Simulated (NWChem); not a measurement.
# C2H5ClSe; SMILES CC[Se]Cl

```xyz
9

Se    -0.8099     0.1194    -0.0738
Cl     0.8689     1.5257     0.0446
C      0.1378    -1.4599     0.5594
C      1.2499    -1.9366    -0.3492
H     -0.6762    -2.2011     0.6479
H      0.4914    -1.2401     1.5775
H      2.0125    -1.1533    -0.4708
H      0.8695    -2.2006    -1.3468
H      1.7411    -2.8239     0.0819
```
Atoms are numbered in this order, from 1.

Program: NWChem. Pople sets run with spherical d functions. All runs use the structure optimised with PBE0/def2-SVP.

### Question
Order these by “dipole (D)”, lowest first: PBE/STO-3G; PBE/6-31G*; PBE/3-21G.

### Answer
PBE/STO-3G (2.54), PBE/6-31G* (2.59), PBE/3-21G (2.87)
